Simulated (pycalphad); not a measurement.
All values are pycalphad results on the COST 507 light-alloy database (1999) (1 atm), not direct measurements. The database dates from 1999; later assessments differ in places, in temperatures and in the compounds included. Diffusion is slow at the low end, where real alloys seldom reach equilibrium.

Mg-6.07Li-1.2Al (at.%): equilibrium cooling sequence

```json
[
 {"T (°C)": "630.3", "phases above": "LIQUID", "phases below": "HCP_A3 + LIQUID"},
 {"T (°C)": "607.6", "phases above": "HCP_A3 + LIQUID", "phases below": "HCP_A3"},
 {"T (°C)": "272.1", "phases above": "HCP_A3", "phases below": "ALLI + HCP_A3"}
]
```

Changes were sought between steps of 20 K, so a narrower field can be missed.

Database names, with the compositions (at.%) that they take in these runs: ALLI: Li 50 Al 48 Mg 2. HCP_A3 is hcp.
